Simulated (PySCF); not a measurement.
Gas-phase reaction: Cu2 + HCl → CuCl + CuH

Method: PySCF energies plus ideal-gas RRHO corrections (1 bar). † marks an energy on the PBE0/def2-TZVP geometry and frequencies. MP2 and CCSD(T) freeze the core. All species are closed-shell singlets. Cu: all electrons, no relativistic terms. MP2 isn't extrapolated to the basis-set limit. CCSD(T) isn't extrapolated to the basis-set limit. Warning, large T1 diagnostic: Cu2, CuCl, CuH (CCSD(T)/def2-SVP†).

```
level              ΔH°(298 K), kJ
-----------------  --------------
CCSD(T)/def2-SVP†              15
M06-2X/def2-TZVP†              17
MP2/def2-SVP†                  -3
PBE/def2-TZVP†                [?]
PBE0/def2-SVP†                [?]
```

Complete the blanks.


- PBE/def2-TZVP†, ΔH°(298 K), kJ: 17
- PBE0/def2-SVP†, ΔH°(298 K), kJ: 0
